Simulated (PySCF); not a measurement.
Gas-phase reaction: 2 SiHCl2 + SiCl2 ⇌ SiCl4 + 2 SiHCl

Method: PySCF energies plus ideal-gas RRHO corrections (1 bar). † marks an energy on the PBE0/def2-TZVP geometry and frequencies; other levels use their own. MP2 freezes the core. 6-31G* has spherical d functions here. Open shells (unrestricted): SiHCl2 (multiplicity 2); the rest are closed-shell singlets. B3LYP is the form with VWN-RPA correlation. SiHCl2, SiHCl: computed as isolated molecules; such fragments, hydroxides, amides, oligomers or adducts are transient or little studied in the gas. MP2 isn't extrapolated to the basis-set limit.

ωB97X-V/def2-TZVP† gives ΔH°(298 K) = -75 kJ.

What do PBE0/def2-SVP†, MP2/def2-SVP†, B3LYP/6-31G* give?

PBE0/def2-SVP†: -50 kJ; MP2/def2-SVP†: -75 kJ; B3LYP/6-31G*: -51 kJ. For scale, ΔH°(298 K) is -75 kJ at this level, -92 kJ at ωB97M-V/def2-TZVP†, and runs from -92 to -10 kJ over the 20 levels computed.
